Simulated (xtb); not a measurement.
H2I2Si, charge +1, doublet, at the geometry of the source list (a state made from the parent by changing its charge; the spin is typed, not shown lowest); GFN-FF in xtb.

Input for xtb:
```
$ xtb mol.xyz --gfnff --chrg 1 --uhf 1 --json

# file mol.xyz
5

Si    -0.00390000    -0.26580000     0.00550000
I      2.01550000     1.13410000     0.00510000
I     -1.98110000     1.19200000    -0.05340000
H     -0.03290000    -1.00430000     1.25140000
H      0.00240000    -1.05600000    -1.20860000
```

Output, abridged:

```
   ID    Z sym.   atoms
    1   14 Si     1
    2   53 I      2, 3
    3    1 H      4, 5

           -------------------------------------------------
          |                Calculation Setup                |
           -------------------------------------------------

          ==================== Thresholds ====================
          CN  :   150.00000
          rep :   500.00000
          disp:  2500.00000
          HB1 :   250.00000
          HB2 :   450.00000

          Pauling EN used:
          Z : 1  EN :  2.20
          Z :14  EN :  1.90
          Z :53  EN :  2.66
          electric field strengths (au): 0.000

           -------------------------------------------------
          |           Force Field Initialization            |
           -------------------------------------------------

          distances ...
          ----------------------------------------
          generating topology and atomic info file ...
          pair mat ...
          computing topology distances matrix with Floyd-Warshall algo ...
          making topology EEQ charges ...
          #fragments for EEQ constrain: 1
          ----------------------------------------
          generating topology and atomic info file ...
          pair mat ...
          computing topology distances matrix with Floyd-Warshall algo ...
          making topology EEQ charges ...
          #fragments for EEQ constrain: 1
          rings ...
          # BATM   0
          # H in HB   2

  atom   neighbors  erfCN metchar sp-hybrid imet pi  qest     coordinates
    1  Si      4    3.47   0.03         3    0    0   0.119   -0.007370   -0.502289    0.010393
    2  I       1    1.04   0.00         0    0    0   0.306    3.808743    2.143138    0.009638
    3  I       1    1.04   0.00         0    0    0   0.306   -3.743736    2.252554   -0.100911
    4  H       1    0.96   0.01         0    0    0   0.134   -0.062172   -1.897852    2.364803
    5  H       1    0.96   0.01         0    0    0   0.134    0.004535   -1.995551   -2.283923

          #atoms :   5
          #bonds :   4
          #angl  :   6
          #tors  :   0
          #nmol  :   1
          #optfrag :   1
           -------------------------------------------------
          |                   G F N - F F                   |
          |          A general generic force-field          |
          |                  Version 1.0.3                  |
           -------------------------------------------------
          Number of HB bonds (bound hydrogen)     0
          Number of HB bonds (unbound hydrogen)   0
          Number of XB bonds                      0

         :::::::::::::::::::::::::::::::::::::::::::::::::::::
         ::                     SUMMARY                     ::
         :::::::::::::::::::::::::::::::::::::::::::::::::::::
         :: total energy               1.073296346064 Eh    ::
         :: gradient norm              0.026153928302 Eh/a0 ::
         ::.................................................::
         :: bond energy               -0.325035096418 Eh    ::
         :: angle energy               0.009896249619 Eh    ::
         :: torsion energy             0.000000000000 Eh    ::
         :: repulsion energy           0.023276358771 Eh    ::
         :: electrostat energy         1.368104788396 Eh    ::
         :: dispersion energy         -0.002945954303 Eh    ::
         :: HB energy                  0.000000000000 Eh    ::
         :: XB energy                  0.000000000000 Eh    ::
         :: bonded atm energy          0.000000000000 Eh    ::
         :: external energy            0.000000000000 Eh    ::
         :: add. restraining           0.000000000000 Eh    ::
         :: total charge               1.000000000000 e     ::
         :::::::::::::::::::::::::::::::::::::::::::::::::::::

           -------------------------------------------------
          |                Property Printout                |
           -------------------------------------------------

molecular dipole:
                 x           y           z       tot (Debye)
 q only:        0.015       1.046      -0.022       2.658

           -------------------------------------------------
          | TOTAL ENERGY                1.073296346064 Eh   |
          | GRADIENT NORM               0.026153928302 Eh/α |
           -------------------------------------------------
########################################################################
[WARNING] Runtime exception occurred
-1- gfnff_setup: Could not read topology file.
########################################################################

normal termination of xtb
```
